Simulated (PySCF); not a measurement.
**From computed data to an observable: dipole moment from atomic charges**

Si(Cl)2(Br)(Me) (CH₃BrCl₂Si), SMILES C[Si](Cl)(Cl)Br. Atoms are numbered in the order given.

```xyz
8

C     -0.7929    -2.1227     0.0000
Si    -0.4854    -0.2917     0.0000
Cl    -1.3271     0.5780    -1.6701
Cl    -1.3271     0.5780     1.6701
Br     1.6926     0.1327     0.0000
H     -0.3457    -2.5798    -0.8960
H     -0.3457    -2.5798     0.8960
H     -1.8764    -2.3194     0.0000
```

Coordinates come from a TPSSh-D3(BJ)/def2-SVP optimisation.

Charges (e) from PBE/def2-TZVP (PySCF):

```csv
atom,ESP fit,IAO
C1,-0.545,-0.747
Si2,0.150,0.994
Cl3,-0.066,-0.283
Cl4,-0.066,-0.283
Br5,-0.055,-0.224
H6,0.192,0.181
H7,0.192,0.181
H8,0.199,0.180
```

The dipole moment of the full density is 1.92 D.

**Question.** What dipole moment does each set of point charges give, and which comes closer to that of the density?

**Answer.** 
μ = Σ q r, and 1 e Å = 4.8032 D.
ESP fit: Σ q r = (-0.065, -0.423, 0.000) e Å, |μ| = 2.05 D.
IAO: Σ q r = (0.019, -0.413, 0.000) e Å, |μ| = 1.98 D.
IAO comes closer in size. Point charges leave out the atoms' own dipoles (lone pairs, polarised bonds); fits to the potential absorb them, partitions of the density don't.
